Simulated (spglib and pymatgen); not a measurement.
Ti₃Si structure problem

Space group P4₂/n, origin choice 1 (No. 86); a = b = 10.129 Å, c = 5.068 Å, α = β = γ = 90.00°

```
atom  site  symmetry       x       y       z
----  ----  --------  ------  ------  ------
Ti      8g         1  0.2174  0.3177  0.0039
Ti      8g         1  0.0284  0.1416  0.7819
Ti      8g         1  0.0816  0.6075  0.0311
Si      8g         1  0.0421  0.2052  0.2882
```

Primitive lattice vectors (Å):
```
10.1294   0.0000   0.0000
 0.0000  10.1294   0.0000
 0.0000   0.0000   5.0678
```

Question: Give the reciprocal lattice vectors (with 2π) and the volume of the Brillouin zone.

Answer: rows in 1/Å:
```
0.6203  0.0000  0.0000
0.0000  0.6203  0.0000
0.0000  0.0000  1.2398
```

Zone volume 0.4770 Å⁻³.

Question: How many irreducible k-points remain of a Γ-centred 4×4×7 mesh, with time reversal?

Answer: 24 of 112.

The structure is the DFT-relaxed one (GGA, GGA+U or r2SCAN) of Materials Project entry mp-980420. By spglib and pymatgen, symprec 0.01 Å.
